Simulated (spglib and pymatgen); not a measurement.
**Sr(YbSe2)2 in Pnma**

Space group Pnma (No. 62); a = 11.070 Å, b = 4.686 Å, c = 15.093 Å, α = 90.00°, β = 90.00°, γ = 90.00°

```csv
atom,site,symmetry,x,y,z
Sr,4c,.m.,0.2764,0.2500,0.1814
Yb,4c,.m.,0.4401,0.2500,0.3963
Yb,4c,.m.,0.0968,0.7500,0.3966
Se,4c,.m.,0.1650,0.2500,0.8285
Se,4c,.m.,0.1738,0.2500,0.5270
Se,4c,.m.,0.0456,0.2500,0.2943
Se,4c,.m.,0.1109,0.7500,0.0914
```

The cell is strained by -2 % along [111]; perpendicular directions and fractional coordinates are kept.

### Question
What space group results, and how do the sites split?

### Answer
Triclinic, point group -1 (order 2, from 8), Pearson symbol aP28. (No energy is implied.) Sites in one of the equivalent settings:

Space group P-1 (No. 2); a = 4.681 Å, b = 10.998 Å, c = 14.909 Å, α = 91.04°, β = 90.44°, γ = 90.32°

```
atom  site  symmetry       x       y       z
----  ----  --------  ------  ------  ------
Sr      2i         1  0.2500  0.7764  0.3186
Sr      2i         1  0.2500  0.2764  0.1814
Yb      2i         1  0.2500  0.4401  0.3963
Yb      2i         1  0.2500  0.9401  0.1037
Yb      2i         1  0.7500  0.5968  0.1034
Yb      2i         1  0.7500  0.0968  0.3966
Se      2i         1  0.2500  0.1650  0.8285
Se      2i         1  0.7500  0.3350  0.3285
Se      2i         1  0.2500  0.1738  0.5270
Se      2i         1  0.7500  0.3262  0.0270
Se      2i         1  0.2500  0.0456  0.2943
Se      2i         1  0.2500  0.5456  0.2057
Se      2i         1  0.2500  0.3891  0.5914
Se      2i         1  0.7500  0.1109  0.0914
```

The structure is the DFT-relaxed one (GGA, GGA+U or r2SCAN) of Materials Project entry mp-1192962. Analysis: spglib and pymatgen, 0.01 Å.
